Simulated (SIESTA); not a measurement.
Troubleshooting SIESTA: a failed run on SiO2 (Im-3m, 24 atoms in the cell). The aim is a self-consistent single point with DFT, GGA PBEsol, numerical atomic orbitals DZP, PseudoDojo PBEsol standard norm-conserving potentials (rewritten from UPF to PSML).

Cell that was meant: a = 8.5589 Å, b = 8.5589 Å, c = 8.5589 Å, α = 109.47°, β = 109.47°, γ = 109.47°.

Part of the input:

```
# files in the folder: Si.psml O.psml (PseudoDojo PBEsol standard)
SystemName  siesta
SystemLabel siesta

NumberOfAtoms                25
NumberOfSpecies              2
%block ChemicalSpeciesLabel
  1 14 Si
```

Output (repeated stretches shortened):

```
reinit: Reading from file input.fdf

reinit: System Name: siesta
reinit: System Label: siesta

coor:   Atomic-coordinates input format  =     Fractional
coor: ERROR in AtomicCoordinatesAndAtomicSpecies block
coor: ERROR in AtomicCoordinatesAndAtomicSpecies block
Stopping Program from Node:    0
Stopping Program from Node:    0
```

Question: Read the log: what does the program object to, and what is the fix?

Answer: The fault is an atom count that does not match the list of atoms; here the program stops on it instead of giving results. To fix it, make the count match the list. The program stopped before any SCF iteration.

An input that runs soundly differs in these lines (not the only fix; some lines may just follow from the change or write a value another way):
```diff
-SystemName  siesta
+SystemName  SiO2
-NumberOfAtoms                25
+NumberOfAtoms                24
```

With that input, the run converged in 10 iterations: free energy E − TS -8118.7601 eV; top of the valence band (on the code's own zero) -7.57 eV; gap on the k-point mesh 6.97 eV; pressure 3.66 GPa; largest force (vector length) 0.487 eV/Å (DFT, GGA PBEsol, numerical atomic orbitals DZP, PseudoDojo PBEsol standard norm-conserving potentials (rewritten from UPF to PSML)).

On the sound input: the starting cell comes from a database of computed structures (which also holds hypothetical and non-ambient phases and stackings), without a prior relaxation at this level. Values carry the incompleteness of an atom-centred basis. With a pressure of about 4 GPa the cell is away from its equilibrium volume at this level.
